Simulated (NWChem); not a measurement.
Isomers of CH6F2N2Si, each optimised at B3LYP/6-31G* with NWChem, gas phase unless a solvent is named. Flexible species stand in one conformer each, which need not be the lowest. Pople sets run with spherical d functions.

A: F[Si](F)(N)CN
B: CN[Si](N)(F)F
C: N[Si](N)(F)CF
D: N[SiH](N)C(F)F

**Question.** Rank them by dipole (D), B3LYP/6-31G*, lowest first.

**Answer.** D (1.64), A (2.33), B (2.51), C (2.60)
